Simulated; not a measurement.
A run for the program: R-CAM-B3LYP/def2-TZVPP on C2H2Cl2 (SMILES Cl/C=C/Cl).

Input for the program:
```yaml
crystal:
  periodic: [false, false, false]
  atoms:
    - {symbol: Cl, position_ang: [2.11495678, 0.40040823, -0.00044617]}
    - {symbol: C, position_ang: [0.55796574, -0.35460313, 0.00121554]}
    - {symbol: C, position_ang: [-0.55796590, 0.35460311, -0.00124261]}
    - {symbol: Cl, position_ang: [-2.11495681, -0.40040821, 0.00050948]}
    - {symbol: H, position_ang: [0.58210550, -1.43380881, 0.00442428]}
    - {symbol: H, position_ang: [-0.58210530, 1.43380880, -0.00446053]}
basis:
  gaussian:
    orbitals: def2-TZVPP
hamiltonian:
  xc: {name: CAM-B3LYP}
scf: {lower_state_search: off}
```

The head of its log:

```
WARN dft: RAYON_NUM_THREADS=6 ignored (pool sized by the plan → 6); use --threads N
Functional definition: CAM-B3LYP
these checks for a lower state are left out or cut short: stability, starts, cluster_reference, orbital_swaps, neighbouring_geometries, increment
integrals: 0.11 GiB planned
1104 factors; their error is unknown
integrals: 0.15 GiB planned
209 factors; integrals over basis functions are off by at most 1.7e-5 eV
mean field: 0.92 GiB planned
mean field evaluation 1: about -27149.9589 eV, gradient 3.2e1 eV
mean field evaluation 2: about -27150.0314 eV, gradient 3.0e1 eV
```

Predict the final total energy.

-997.8259 hartree.
